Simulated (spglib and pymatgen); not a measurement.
An unreduced description of a crystal follows.

```cif
data_H10As4CuO16
_chemical_formula_sum 'As4 Cu1 H10 O16'
_space_group_name_H-M_alt 'P 1'
_space_group_IT_number 1
_cell_length_a 9.50250
_cell_length_b 9.22665
_cell_length_c 5.47198
_cell_angle_alpha 123.376
_cell_angle_beta 116.164
_cell_angle_gamma 89.708
loop_
_space_group_symop_operation_xyz
  'x, y, z'
loop_
_atom_site_label
_atom_site_type_symbol
_atom_site_fract_x
_atom_site_fract_y
_atom_site_fract_z
_atom_site_occupancy
As1 As 0.25807 0.79282 0.69723 1
As2 As 0.66307 0.16242 0.31463 1
As3 As 0.15947 0.25942 0.45233 1
As4 As 0.76167 0.69582 0.55953 1
Cu1 Cu 0.46057 0.97762 0.50593 1
H1 H 0.68427 0.38602 0.12303 1
H2 H 0.79617 0.43002 0.87003 1
H3 H 0.12497 0.52522 0.14183 1
H4 H 0.53477 0.69362 0.61003 1
H5 H 0.90217 0.08502 0.94463 1
H6 H 0.01897 0.87022 0.06723 1
H7 H 0.38637 0.26162 0.40183 1
H8 H 0.16447 0.01662 0.65783 1
H9 H 0.75667 0.93862 0.35403 1
H10 H 0.23687 0.56922 0.88883 1
O1 O 0.31337 0.34212 0.42783 1
O2 O 0.81407 0.37322 0.67403 1
O3 O 0.50937 0.12872 0.38073 1
O4 O 0.10707 0.58202 0.33783 1
O5 O 0.18617 0.45122 0.83673 1
O6 O 0.76407 0.99802 0.24593 1
O7 O 0.60137 0.18312 0.99293 1
O8 O 0.96627 0.21912 0.13273 1
O9 O 0.73497 0.50402 0.17513 1
O10 O 0.31977 0.77212 0.01893 1
O11 O 0.41177 0.82652 0.63113 1
O12 O 0.95487 0.73612 0.87913 1
O13 O 0.17247 0.07442 0.44333 1
O14 O 0.74867 0.88082 0.56853 1
O15 O 0.60777 0.61312 0.58403 1
O16 O 0.15707 0.95722 0.76593 1
```

**Question.** Reduce this cell to its standard setting and name the space group.

**Answer.** Triclinic, point group -1, Pearson symbol aP31; the primitive cell holds 31 atoms. Sites, in one of the equivalent choices of origin:

Space group P-1 (No. 2); a = 5.472 Å, b = 7.715 Å, c = 8.625 Å, α = 107.78°, β = 98.55°, γ = 92.94°

| atom | site | symmetry | x | y | z |
|---|---|---|---|---|---|
| Cu | 1a | -1 | 0.0000 | 0.0000 | 0.0000 |
| H | 2i | 1 | 0.1103 | 0.1074 | 0.4416 |
| H | 2i | 1 | 0.0150 | 0.4084 | 0.2237 |
| H | 2i | 1 | 0.6861 | 0.7160 | 0.0742 |
| H | 2i | 1 | 0.4239 | 0.4524 | 0.3356 |
| H | 2i | 1 | 0.5910 | 0.0390 | 0.7039 |
| As | 2i | 1 | 0.0343 | 0.2818 | 0.6989 |
| As | 2i | 1 | 0.5786 | 0.1848 | 0.2025 |
| O | 2i | 1 | 0.1316 | 0.5264 | 0.2744 |
| O | 2i | 1 | 0.1204 | 0.2415 | 0.5057 |
| O | 2i | 1 | 0.1287 | 0.9032 | 0.2881 |
| O | 2i | 1 | 0.7046 | 0.6355 | 0.1472 |
| O | 2i | 1 | 0.3251 | 0.1511 | 0.0488 |
| O | 2i | 1 | 0.5810 | 0.3956 | 0.3535 |
| O | 2i | 1 | 0.8593 | 0.2055 | 0.1408 |
| O | 2i | 1 | 0.5839 | 0.0204 | 0.3035 |

Structure: Materials Project mp-541087, relaxed with DFT. Analysis: spglib and pymatgen, 0.01 Å.
